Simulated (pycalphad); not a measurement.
Effect of Al content in Sn-Al

Source of the numbers: pycalphad with the COST 507 light-alloy database (1999); pressure 1 atm. The data set is of 1999 and partly superseded. Phase fractions are per mole of atoms.

| alloy | liquidus (K) | first solid | solidus (K) | phases at 310 K |
|---|---|---|---|---|
| Sn-0.16Al (at.%) | 505 | bct (Sn) | 505 | bct (Sn) 1.00, fcc under 0.01 |
| Sn-0.32Al (at.%) | 505 | bct (Sn) | 504 | bct (Sn) 1.00, fcc under 0.01 |
| Sn-0.48Al (at.%) | 504 | bct (Sn) | 504 | bct (Sn) 1.00, fcc under 0.01 |
| Sn-0.64Al (at.%) | 504 | bct (Sn) | 503 | bct (Sn) 0.99, fcc 0.01 |
| Sn-0.96Al (at.%) | 504 | bct (Sn) | 503 | bct (Sn) 0.99, fcc 0.01 |
| Sn-2.56Al (at.%) | 524 | fcc | 502 | bct (Sn) 0.97, fcc 0.03 |
